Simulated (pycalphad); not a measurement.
## Phase fractions of Zn-79.53Al (wt.%)

All values are pycalphad results on the COST 507 light-alloy database (1999) (1 atm), not direct measurements. These are 1990s assessments: newer ones move some temperatures and phases. Amounts are mole fractions of atoms. Diffusion is slow at the low end, where real alloys seldom reach equilibrium.

```
T (K)  LIQUID  FCC_A1  HCP_ZN
-----  ------  ------  ------
930     1.000       -       -
890     0.665   0.335       -
850         -   1.000       -
530         -   1.000       -
490         -     ___     ___
450         -   0.947   0.053
410         -   0.931   0.069
370         -   0.920   0.080
```

Q: Fill in the missing entries.

A: 
- 490, FCC_A1: 0.972
- 490, HCP_ZN: 0.028

FCC_A1 is fcc; HCP_ZN is hcp (Zn).
